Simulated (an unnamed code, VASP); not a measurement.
# Sn2Se3S in two plane-wave programs

Aim: how closely do two programs agree when they are given the same cell, functional and k mesh? The cell is generated by rule, not measured, and may not be a known phase. The cell is taken from a series of runs on this material, whose earlier steps may have relaxed, scaled, displaced or heated it; both programs get it as it stands.

Program: the unnamed code. Level of theory: plane waves, with VASP 6.6.1 beside it; PBEsol and PBEsol, spin-orbit coupling. Results are calculated unless marked as measured.

## Step 1: Starting point

The structure is trigonal, space group P3m1 (No. 156). Conventional cell: a = 3.730 Å, b = 3.730 Å, c = 12.428 Å, α = 90.00°, β = 90.00°, γ = 120.00°. Nearest to Sn lie 6 Se at 2.68 to 2.69 Å. Nearest to Sn lie 3 S at 2.60 Å and 3 Se at 2.68 Å. Se has 3 Sn at 2.69 Å nearest. Nearest to Se lie 3 Sn at 2.68 Å. Nearest to S lie 3 Sn at 2.60 Å. It derives from S1Se1Sn1. Farther neighbours and most contacts between anions are not listed.

Structure file:

```
Sn Se S
1.0
     3.73003    0.00000    0.00000
    -1.86501    3.23030    0.00000
     0.00000    0.00000   12.42812
Sn Se S
2 3 1
Direct
  0.00000 0.00000 0.23767
  0.66667 0.33333 0.77261
  0.33333 0.66667 0.36698
  0.66667 0.33333 0.10892
  0.33333 0.66667 0.64402
  0.00000 0.00000 0.88914
```

## Step 2: VASP: single point, PBEsol, pair 1

With cell and atoms fixed, the geometry can't cause a difference; cores, projectors, grids and the points listed under the comparison can.

Lines of VASP's logs that name or quote its potential files are left out.

Contents of INCAR:

```
SYSTEM = Sn2Se3S
PREC = Accurate
ENCUT = 500
EDIFF = 1E-06
NELM = 120
ISMEAR = 0
SIGMA = 0.01
LREAL = .FALSE.
ALGO = Normal
GGA = PS
NBANDS = 32
LORBIT = 11
LWAVE = .FALSE.
LCHARG = .FALSE.
ISIF = 2
LASPH = .TRUE.
GGA_COMPAT = .FALSE.
EFERMI = MIDGAP
KPAR = 2
```

Contents of POSCAR:

```
Sn2Se3S
1.0
    3.7300299615      0.0000000000      0.0000000000
   -1.8650149808      3.2303007035      0.0000000000
    0.0000000000      0.0000000000     12.4281198983
Sn Se S
2 3 1
Direct
    0.0000000000      0.0000000000      0.2376708463
    0.6666666667      0.3333333333      0.7726054625
    0.3333333333      0.6666666667      0.3669835274
    0.6666666667      0.3333333333      0.1089220232
    0.3333333333      0.6666666667      0.6440183924
    0.0000000000      0.0000000000      0.8891389907
```

Contents of KPOINTS:

```
Automatic mesh
0
Gamma
12 12 2
0 0 0
```

The projector-augmented-wave data sets are Sn_d, Se and S (PBE family, release 64).

On the command line:

```
> mpirun -np 2 vasp_std
```

Numbers of over 12 decimals in the logs are rounded to 6 here.

What it wrote:

```text
[banner, memory and clock lines left out]
running    2 mpi-ranks, on    1 nodes
 distrk:  each k-point on    1 cores,    2 groups
 distr:  one band on    1 cores,    1 groups

 POSCAR found type information on POSCAR SnSeS
 POSCAR found :  3 types and       6 ions
|                                                                             |
|               ----> ADVICE to this user running VASP <----                  |
|                                                                             |
|     You enforced a specific xc type in the INCAR file but a different       |
|     [... a line on the potential file left out ...]
|     I HOPE YOU KNOW WHAT YOU ARE DOING!                                     |
|                                                                             |

 LDA part: xc-table for (Slater+PW92), standard interpolation
 POSCAR, INCAR and KPOINTS ok, starting setup
 FFT: planning ... GRIDC
 FFT: planning ... GRID_SOFT
 FFT: planning ... GRID
 WAVECAR not read
 entering main loop
       N       E                     dE             d eps       ncg     rms          rms(c)
DAV:   1     0.509529814486E+03    0.50953E+03   -0.23801E+04  2496   0.189E+03
DAV:   2     0.492863869126E+02   -0.46024E+03   -0.44799E+03  2512   0.504E+02
DAV:   3    -0.233196454501E+02   -0.72606E+02   -0.71221E+02  2928   0.173E+02
DAV:   4    -0.269432500628E+02   -0.36236E+01   -0.36032E+01  2960   0.421E+01
DAV:   5    -0.270493071257E+02   -0.10606E+00   -0.10601E+00  3344   0.741E+00    0.879E+00
DAV:   6    -0.264742689490E+02    0.57504E+00   -0.10661E+00  3504   0.101E+01    0.573E+00
DAV:   7    -0.264165629492E+02    0.57706E-01   -0.53587E-01  3240   0.450E+00    0.101E+00
DAV:   8    -0.264075710119E+02    0.89919E-02   -0.61809E-02  3440   0.224E+00    0.553E-01
DAV:   9    -0.264077318637E+02   -0.16085E-03   -0.60803E-03  3280   0.434E-01    0.138E-01
DAV:  10    -0.264077516173E+02   -0.19754E-04   -0.69937E-04  3328   0.190E-01    0.763E-02
DAV:  11    -0.264078107920E+02   -0.59175E-04   -0.18163E-04  3088   0.668E-02    0.182E-02
DAV:  12    -0.264078180885E+02   -0.72965E-05   -0.14472E-05  2824   0.223E-02    0.120E-02
DAV:  13    -0.264078221392E+02   -0.40507E-05   -0.72988E-06  2584   0.139E-02    0.475E-03
DAV:  14    -0.264078238085E+02   -0.16694E-05   -0.24172E-06  2480   0.815E-03    0.229E-03
DAV:  15    -0.264078240239E+02   -0.21543E-06   -0.49056E-07  1936   0.390E-03
   1 F= -.26407824E+02 E0= -.26407824E+02  d E =-.129995E-74
```

Parts of OUTCAR (step 2):

```text
ion  position               nearest neighbor table
   1  0.000  0.000  0.238-   4 2.68   4 2.68   4 2.68   3 2.69   3 2.69   3 2.69
   2  0.667  0.333  0.773-   6 2.60   6 2.60   6 2.60   5 2.68   5 2.68   5 2.68
   3  0.333  0.667  0.367-   1 2.69   1 2.69   1 2.69
   4  0.667  0.333  0.109-   1 2.68   1 2.68   1 2.68
   5  0.333  0.667  0.644-   2 2.68   2 2.68   2 2.68
   6  0.000  0.000  0.889-   2 2.60   2 2.60   2 2.60

  LATTYP: Found a hexagonal cell.
 ALAT       =     3.7300299615
 C/A-ratio  =     3.3319088658

 Subroutine GETGRP returns: Found  6 space group operations
 (whereof  6 operations were pure point group operations)

The static configuration has the point symmetry C_3v.

 Found     38 irreducible k-points:

   k-points           NKPTS =     38   k-points in BZ     NKDIM =     38   number of bands    NBANDS=     32

   dimension x,y,z NGX =    28 NGY =   28 NGZ =   96
   dimension x,y,z NGXF=    56 NGYF=   56 NGZF=  192

   ENCUT  =  500.0 eV  36.75 Ry    6.06 a.u.   6.80  6.80 22.66*2*pi/ulx,y,z

   NELECT =      52.0000    total number of electrons

 k-points in reciprocal lattice and weights: Automatic mesh
   0.00000000  0.00000000  0.00000000       0.003
   0.08333333 -0.00000000  0.00000000       0.021
   0.16666667 -0.00000000  0.00000000       0.021
   0.25000000 -0.00000000  0.00000000       0.021
   0.33333333 -0.00000000  0.00000000       0.021
   0.41666667 -0.00000000  0.00000000       0.021
   0.50000000 -0.00000000  0.00000000       0.010
   0.08333333  0.08333333  0.00000000       0.021
   0.16666667  0.08333333  0.00000000       0.042
[...]
0.33333333  0.25000000  0.50000000       0.042
   0.33333333  0.33333333  0.50000000       0.007

 average (electrostatic) potential at core
       1-102.1163       2-102.3757       3 -52.9631       4 -52.9862       5 -53.1009
       6 -86.7412

 E-fermi :   4.5497

 k-point     1 :       0.0000    0.0000    0.0000
  band No.  band energies     occupation
    ...
     22       4.0375      2.00000
     23       4.0601      2.00000
     24       4.0601      2.00000
     25       4.3598      2.00000
     26       4.3598      2.00000
     27       5.4223      0.00000
     28       6.9777      0.00000
     29       7.2769      0.00000
     30       7.6013      0.00000
     31       8.8099      0.00000
    ...

 k-point     2 :       0.0833   -0.0000    0.0000
  band No.  band energies     occupation
    ...
     22       3.6928      2.00000
     23       3.8744      2.00000
     24       4.0092      2.00000
     25       4.1681      2.00000
     26       4.4217      2.00000
     27       5.9479      0.00000
     28       7.0902      0.00000
     29       7.7185      0.00000
     30       8.0726      0.00000
     31       8.6850      0.00000
    ...

 k-point     3 :       0.1667   -0.0000    0.0000
  band No.  band energies     occupation
    ...
     22       3.1616      2.00000
     23       3.2405      2.00000
     24       3.9201      2.00000
     25       4.1339      2.00000
     26       4.4096      2.00000
     27       6.3735      0.00000
     28       6.8616      0.00000
     29       8.0106      0.00000
     30       8.6110      0.00000
     31       9.2672      0.00000
    ...

  Total        1.9086313      1.9086313      2.1814328     -0.0000000      0.0000000      0.0000000
  in kB       20.4207605     20.4207605     23.3395093     -0.0000000      0.0000000      0.0000000
  external PRESSURE =      21.3936768 kB  Pullay stress =       0.0000000 kB

  energy-cutoff  :      500.00
  volume of cell :      149.75
      direct lattice vectors                 reciprocal lattice vectors
     3.730029962  0.000000000  0.000000000     0.268094361  0.154784352  0.000000000
    -1.865014981  3.230300704  0.000000000     0.000000000  0.309568703  0.000000000
     0.000000000  0.000000000 12.428119898     0.000000000  0.000000000  0.080462693

 POSITION                                       TOTAL-FORCE (eV/Angst)
 -----------------------------------------------------------------------------------
      0.00000      0.00000      2.95380        -0.000000      0.000000      0.019693
      1.86501      1.07677      9.60203         0.000000     -0.000000      0.004544
     -0.00000      2.15353      4.56092        -0.000000     -0.000000      0.016421
      1.86501      1.07677      1.35370        -0.000000      0.000000     -0.009719
     -0.00000      2.15353      8.00394        -0.000000      0.000000     -0.016361
      0.00000      0.00000     11.05033         0.000000      0.000000     -0.014578
 -----------------------------------------------------------------------------------
    total drift:                               -0.000000      0.000000      0.001087

  FREE ENERGIE OF THE ION-ELECTRON SYSTEM (eV)
  ---------------------------------------------------
  free  energy   TOTEN  =       -26.4078240239 eV

  energy  without entropy=      -26.4078240239  energy(sigma->0) =      -26.40782402

 total charge
# of ion       s       p       d       tot
------------------------------------------
    1        1.057   1.066  10.117  12.240
    2        1.042   1.045  10.125  12.213
    3        1.488   2.312   0.030   3.830
    4        1.489   2.308   0.032   3.829
    5        1.488   2.315   0.030   3.834
    6        1.362   2.301   0.000   3.663
--------------------------------------------------
tot          7.926  11.348  20.334  39.608

[... 3 further parts left out ...]
```

The run ends at a pressure of 2.14 GPa, with forces up to 0.020 eV/Å.

## Step 3: unnamed code: single point, PBEsol, pair 1

The unnamed code runs on its PAW soft_1 files.

The same cell, functional and mesh now go to the unnamed code, which takes its cutoff from its data sets.

Contents of input.yaml:

```yaml
crystal:
  lattice:
    - [3.7300299615, 0.0, 0.0]
    - [-1.8650149808, 3.2303007035, 0.0]
    - [0.0, 0.0, 12.4281198983]
  atoms:
    - { symbol: Sn, position: [0.0, 0.0, 0.2376708463] }
    - { symbol: Se, position: [0.3333333333, 0.6666666667, 0.3669835274] }
    - { symbol: Se, position: [0.6666666667, 0.3333333333, 0.1089220232] }
    - { symbol: Sn, position: [0.6666666667, 0.3333333333, 0.7726054625] }
    - { symbol: S, position: [0.0, 0.0, 0.8891389907] }
    - { symbol: Se, position: [0.3333333333, 0.6666666667, 0.6440183924] }
kpoints:
  mp_grid: { grid: [12, 12, 2] }
hamiltonian:
  xc: pbesol
  pseudopotentials: { kind: paw, paw: { folder: soft_1 }, xc_functional: pbe }
scf:
  occupations: { method: fixed }
  n_extra_bands: 6
output:
  eigenvalues: true
  forces: true
  stress: true
  band_densities: [{ e_range: [-0.08, 0] }, { e_range: [0.2, 0.33] }]
  volumetric_format: npy
```

On the command line:

```
> dft run input.yaml --threads 2 --pin off --max-ram 92160MiB --backend cuda --events-out ev --progress --plain --runs-dir out --devices 1 --max-vram 13GiB
```

What it wrote:

```text
scf.n_extra_bands = 6 over 41 filled bands (N_el = 82.0): the run solves 47 bands
GPUs: using 1 of 1 available (devices: 1).
Engine: dft, x86_64-unknown-linux-gnu
Pseudopotentials: kind: paw
Pseudopotential: Sn, paw, valence charge 14, recommended cutoff 420 eV (normal), soft_1/Sn.paw
Pseudopotential: Se, paw, valence charge 16, recommended cutoff 420 eV (normal), soft_1/Se.paw
Pseudopotential: S, paw, valence charge 6, recommended cutoff 420 eV (normal), soft_1/S.paw
Functional definition: PBEsol
  exchange = pbesol_x
  correlation = pbesol_c
device memory: the entry about to start is reckoned to put 4.1 GiB on a device that reports 63.6 GiB free (of which the cap on the GPU budget leaves the run 13.0 GiB)
GPU FFT provider: cuFFT
GPU libraries: cuBLAS 13.8.2, cuFFT 12.4.0, cuSOLVER 12.3.4
Crystal: 6 atoms, lattice volume = 149.748 Å³
Basis set: ecut = 420 eV, 2945 PW (Γ), exchange–correlation on 50×50×180 points (8 copies of the dense FFT grid, shifted against one another)
Bands: 47, of which v1, the nominal top of the filled ones, is band 41 counted from 1 (40 counted from 0)
Symmetry: 6 space group operations
Space group: P3m1 (ITA 156), of the structure as read, at distance tolerance 5.3e-5 Å
k-points: 38 of 288 (time reversal used)
Non-local potential: Sn, projectors of the file, l = 0: 2, l = 1: 2, l = 2: 2, l = 3: 1
Non-local potential: Se, projectors of the file, l = 0: 2, l = 1: 2, l = 2: 3, l = 3: 1
Non-local potential: S, projectors of the file, l = 0: 2, l = 1: 2, l = 2: 1
PAW form: soft (Blöchl's): semilocal exchange-correlation on the pseudo side does not see the compensation charge
PAW frozen core: Sn, regenerated for the run's functional, and the local potential with it (the file was generated under x = pbe(κ = 0.804, μ = 0.219515), c = pbe(β = 0.066725))
PAW frozen core: Se, regenerated for the run's functional, and the local potential with it (the file was generated under x = pbe(κ = 0.804, μ = 0.219515), c = pbe(β = 0.066725))
PAW frozen core: S, regenerated for the run's functional, and the local potential with it (the file was generated under x = pbe(κ = 0.804, μ = 0.219515), c = pbe(β = 0.066725))
PAW one-centre angular grid: Sn, 590 points (default); XC on 64 Gauss nodes
PAW one-centre angular grid: Se, 590 points (default); XC on 64 Gauss nodes
PAW one-centre angular grid: S, 110 points (default); XC on 64 Gauss nodes
Initial density: superposition of atomic densities (chi_scale 0.1, normalization cell, long waves kept (reshape's long-wave potential 0.32 eV rms))
Initial wavefunctions: pseudopotential atomic-orbital guess
GPU buffer pool allocated for 56250 grid points (all kernels)
GPU transforms: local potential and band sums: pruned to the plane-wave sphere, on 25×25×90
Functional: x = pbesol(κ = 0.804, μ = 0.123457), c = pbesol(β = 0.046)
SCF iter   1: F=—  HF=-29060.240835 eV  |F-HF|=—  |Δ(HF+E_count)|=         —  Δρ=3.41e-2  dr2=4.97e0  ethr=3.10e-3  ⟨swp⟩=4.8  Hψ=6091  notcnv=0  defer=152
preconditioner: auto → Resta (q_TF=auto, 2.468 Å⁻¹)  ε∞=4.6  [insulator: Δε(μ)=0.084 eV  Ē_g=9.051 eV  n_scr=50 (ndim 8)  ℏωp=17.2 eV  f_vac=0.067  ε∞_Penn≈4.6]
SCF iter   2: F=—  HF=-29059.385337 eV  |F-HF|=—  |Δ(HF+E_count)|=   8.55e-1  Δρ=1.74e-2  dr2=7.34e-1  ethr=3.10e-3  ⟨swp⟩=2.4  Hψ=2486  notcnv=0  defer=152
SCF iter   3: F=—  HF=-29059.246308 eV  |F-HF|=—  |Δ(HF+E_count)|=   1.39e-1  Δρ=8.90e-3  dr2=1.66e-1  ethr=8.95e-4  ⟨swp⟩=2.5  Hψ=2206  notcnv=0  defer=152
SCF iter   4: F=—  HF=-29059.214508 eV  |F-HF|=—  |Δ(HF+E_count)|=   3.18e-2  Δρ=2.40e-3  dr2=1.29e-2  ethr=2.03e-4  ⟨swp⟩=2.0  Hψ=2165  notcnv=0  defer=152
SCF iter   5: F=—  HF=-29059.214510 eV  |F-HF|=—  |Δ(HF+E_count)|=   1.69e-6  Δρ=7.41e-4  dr2=1.68e-3  ethr=1.58e-5  ⟨swp⟩=2.0  Hψ=3344  notcnv=0  defer=152
SCF iter   6: F=—  HF=-29059.215026 eV  |F-HF|=—  |Δ(HF+E_count)|=   5.17e-4  Δρ=3.68e-4  dr2=3.27e-4  ethr=2.05e-6  ⟨swp⟩=2.0  Hψ=3173  notcnv=0  defer=152
SCF iter   7: F=—  HF=-29059.215381 eV  |F-HF|=—  |Δ(HF+E_count)|=   3.55e-4  Δρ=1.18e-4  dr2=4.21e-5  ethr=3.98e-7  ⟨swp⟩=2.0  Hψ=3349  notcnv=0  defer=152
SCF iter   8: F=—  HF=-29059.215650 eV  |F-HF|=—  |Δ(HF+E_count)|=   2.68e-4  Δρ=4.45e-5  dr2=4.41e-6  ethr=5.13e-8  ⟨swp⟩=2.0  Hψ=3344  notcnv=0  defer=102
SCF iter   9: F=—  HF=-29059.215659 eV  |F-HF|=—  |Δ(HF+E_count)|=   9.26e-6  Δρ=1.69e-5  dr2=6.33e-7  ethr=5.38e-9  ⟨swp⟩=2.0  Hψ=3287  notcnv=0  defer=115
SCF iter  10: F=—  HF=-29059.215660 eV  |F-HF|=—  |Δ(HF+E_count)|=   9.63e-7  Δρ=6.95e-6  dr2=1.59e-7  ethr=1.22e-10  ⟨swp⟩=13.5  Hψ=10259  notcnv=0
SCF iter  11: F=-29059.215660 eV  HF=-29059.215660 eV  |F-HF|=1.10e-8  |Δ(HF+E_count)|=   1.18e-7  Δρ=2.52e-6  dr2=1.03e-8  ethr=1.22e-10  ⟨swp⟩=6.0  Hψ=7648  notcnv=0
SCF 1 converged in 11 iterations: F = -29059.215660 eV  dr2 = 1.03e-8
  greatest PAW one-centre occupation: 1.000 electrons in one spin orbital (limit 2), on the Se atom at site 2 (counted from 0), in its partial waves of l = 2
device memory: the entry about to start is reckoned to put 0.8 GiB on a device that reports 66.1 GiB free (of which the cap on the GPU budget leaves the run 13.0 GiB)
NSCF: frozen V_eff on 1 k-points
SCF converged after 11 iterations
Free energy (F): -29059.215660 eV
Harris-Foulkes:  -29059.215660 eV  (|F-HF|=1.10e-8)
Internal energy: -29059.215660 eV  (E = F + TS)
E sigma→0 (E₀):  -29059.215660 eV
Fermi energy:    7.704608 eV
--- Per-component energies (eV) ---
  E_band       = -1374.134531
  E_kinetic    = 777.565867
  E_local      = -11541.200574  (includes V_loc(G=0)·N_el)
  E_nonlocal   = -729.175415
  E_hartree    = 5931.933115
  E_xc         = -590.850454
  E_vxc        = -514.330494  (∫ρ·V_xc dr)
  E_paw        = -15447.348804  (= ΣΔE_a)
  E_vpaw       = -1230.859732  (= ΣTr[D̂ρ^β])
  E_aug_tail   = -0.000566  (compensation charges beyond the density's cutoff)
  E_ewald      = -7463.795814
  E_core_change = 3.656984  (= ΣΔE_core)
  E_smearing   = -0.000000  (= −TS)
  E_closure    = -0.000000  (closes the sum)
  Σ components = -29059.215660   (vs F -29059.215660, Δ=0.00e0)
--- Forces (eV/Å), atoms counted from 1 ---
  atom   1  Sn     0.00000000     0.00000000     0.01776607
  atom   2  Se     0.00000000     0.00000000    -0.00646501
  atom   3  Se    -0.00000000     0.00000000     0.01463584
  atom   4  Sn    -0.00000000    -0.00000000    -0.01134329
  atom   5  S      0.00000000     0.00000000    -0.01843475
  atom   6  Se    -0.00000000    -0.00000000     0.00382613
  max |Σ_I F_I| component: 1.50e-5 eV/Å
--- Stress (GPa, compression-positive) ---
        1.964710       0.000000       0.000000
        0.000000       1.964710       0.000000
        0.000000       0.000000       2.221031
  P = ⅓ Tr σ = 2.0502 GPa (20.502 kbar)
--- Band table (eV; the first three rows and the last of 38) ---
  k-point 0: bands = [... 37 lower, 7.3375, 7.3375, 7.6430, 7.6430, 8.6963, 10.2555, 10.5550, 10.8918, ... 2 higher]
  k-point 1: bands = [... 37 lower, 7.3002, 7.3002, 7.6504, 7.6504, 9.4327, 9.8907, 10.5378, 10.9404, ... 2 higher]
  k-point 2: bands = [... 37 lower, 7.1560, 7.2846, 7.4519, 7.7046, 9.2212, 10.3694, 10.9943, 11.3618, ... 2 higher]
  k-point 37: bands = [... 37 lower, 6.2067, 6.2325, 6.5320, 6.7364, 9.3457, 9.3951, 12.6395, 12.7135, ... 2 higher]
--- Band densities, each state counted as filled ---
  window                                       electrons  max residual (eV)  cut levels
  e_range: [-0.08, 0]                           0.194444             1.3e-6           0
  e_range: [0.2, 0.33]                          0.020833             3.3e-7           0
```

Elapsed: 7.4 s, on 1 × NVIDIA H100 80GB HBM3 (shared by up to 6 runs) with 2 threads of AMD EPYC 7R13 (Zen 3), shared host; peak memory 1 GiB.

The run ends at a pressure of 2.05 GPa, with forces up to 0.018 eV/Å.

## Step 4: Side by side

Known differences besides the potentials themselves: fixed occupations in the unnamed code, narrow Gaussian smearing in VASP; the data sets hold 82 valence electrons in the unnamed code (on its PAW soft_1 files) and 52 in VASP; the cutoff is 420 eV in the unnamed code and 500 eV in VASP; the unnamed code makes its cores anew for this functional, VASP keeps those of its PBE data sets. Total energies have different zeros and are not compared.

Compared:

| quantity | unnamed code | VASP | difference |
| --- | --- | --- | --- |
| pressure (GPa) | 2.05 | 2.14 | -0.09 |
| gap on the k mesh (eV) | 0.254 | 0.256 | -0.002 |

The largest component of a force difference here is 24 meV/Å. A gap on the mesh is an upper bound, since the band edges may lie between its points.

(Part 1 of 2 ends here.)

[Lines on the potential files, build, host, timing and source positions are cut from VASP's logs without a mark.]

[Logs are printed without paths, hosts, clocks, repeated set-up lines and the standing remarks that a program may print on its own settings, such as how far it seeks lower states.]

[Hosts, paths, dates, database ids (printed as entryN), source tags and the programs' standing remarks are cut or masked in the printed files.]

[VASP runs that did not converge can be left out without a line of their own.]
